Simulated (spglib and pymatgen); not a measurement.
# Al(FeO₂)₂: one structure

This cell was written in a non-standard basis with a shifted origin.

```
CELL_PARAMETERS angstrom
     -4.22907     0.67808    -4.08847
      0.41558     4.34947    -3.99622
      1.54443     3.06381    -9.66484
ATOMIC_POSITIONS crystal
  Al 0.53042 0.75251 0.50822
  Al 0.78042 0.75251 0.75822
  Fe 0.65542 0.75251 0.13322
  Fe 0.15542 0.75251 0.13322
  Fe 0.15542 0.25251 0.63322
  Fe 0.15542 0.25251 0.13322
  O  0.90491 0.25047 0.38475
  O  0.90491 0.25455 0.88271
  O  0.90491 0.75251 0.88271
  O  0.40593 0.75251 0.38373
  O  0.90389 0.75251 0.38373
  O  0.40593 0.25047 0.38373
  O  0.40695 0.75251 0.88271
  O  0.40593 0.25455 0.88169
```

**Question.** What is the symmetry of this crystal? Give space group, standard cell and sites.

**Answer.** Cubic, point group m-3m, Pearson symbol cF56, spinel structure; the primitive cell holds 14 atoms. Sites, in one of the equivalent choices of origin:

Space group Fd-3m, origin choice 1 (No. 227); a = 8.3738 Å, b = 8.3738 Å, c = 8.3738 Å, α = 90.00°, β = 90.00°, γ = 90.00°

```json
[
 {"atom": "Al", "site": "8b", "symmetry": "-43m", "x": "0.5000", "y": "0.5000", "z": "0.5000"},
 {"atom": "Fe", "site": "16c", "symmetry": ".-3m", "x": "0.1250", "y": "0.1250", "z": "0.1250"},
 {"atom": "O", "site": "32e", "symmetry": ".3m", "x": "0.3755", "y": "0.3755", "z": "0.3755"}
]
```

The structure is the DFT-relaxed one (GGA, GGA+U or r2SCAN) of Materials Project entry mp-505623. Analysis: spglib and pymatgen, 0.01 Å.
